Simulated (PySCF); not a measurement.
Gas-phase reaction: 2 InF3 + 3 Cl2 ⇌ 2 InCl3 + 3 F2

Method: PySCF energies plus ideal-gas RRHO corrections (1 bar). † marks an energy on the PBE0/def2-TZVP geometry and frequencies. CCSD(T) freezes the core. All species are closed-shell singlets. B3LYP is the form with VWN-RPA correlation. In: scalar-relativistic def2 core potential, no spin-orbit coupling. CCSD(T) isn't extrapolated to the basis-set limit.

CCSD(T)/def2-SVP† gives ΔH°(298 K) = 594 kJ.

**Question.** What do PBE/def2-TZVP†, B3LYP/def2-TZVP†, LDA/def2-TZVP† give?

**Answer.** PBE/def2-TZVP†: 693 kJ; B3LYP/def2-TZVP†: 724 kJ; LDA/def2-TZVP†: 708 kJ. For scale, ΔH°(298 K) is 594 kJ at this level, 707 kJ at ωB97M-V/def2-TZVP†, and runs from 565 to 747 kJ over the 18 levels computed.
